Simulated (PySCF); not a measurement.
The same groups moved round the core (quinoline silyl+boryl). All species are isolated molecules in the gas phase. One relaxed conformer stands for each flexible species; it need not be the lowest. Strings in code marks are SMILES.

Calculation: PBE-D3(BJ)/def2-TZVP // PBE-D3(BJ)/def2-SVP run with PySCF. All candidates: neutral, multiplicity 1. Excitations are Tamm–Dancoff values on a coarser integration grid. The basis has no diffuse functions, so Rydberg states are missing or too high.

```yaml
LUMO: -3.38 eV
S1 excitation (TDA): 2.90 eV
T1 excitation (TDA): 2.65 eV
```

Q: Name which member has these values.
(A) `Bc1c([SiH3])ccc2cccnc12`
(B) `Bc1cc2cccnc2cc1[SiH3]`
(C) `Bc1cc2ccccc2nc1[SiH3]`
(D) `Bc1cc([SiH3])cc2cccnc12`

A: B, `Bc1cc2cccnc2cc1[SiH3]`. The others give `Bc1cc([SiH3])cc2cccnc12`: -3.27 eV, 2.72 eV, 2.60 eV; `Bc1c([SiH3])ccc2cccnc12`: -3.39 eV, 2.57 eV, 2.46 eV; `Bc1cc2ccccc2nc1[SiH3]`: -3.39 eV, 2.49 eV, 2.40 eV
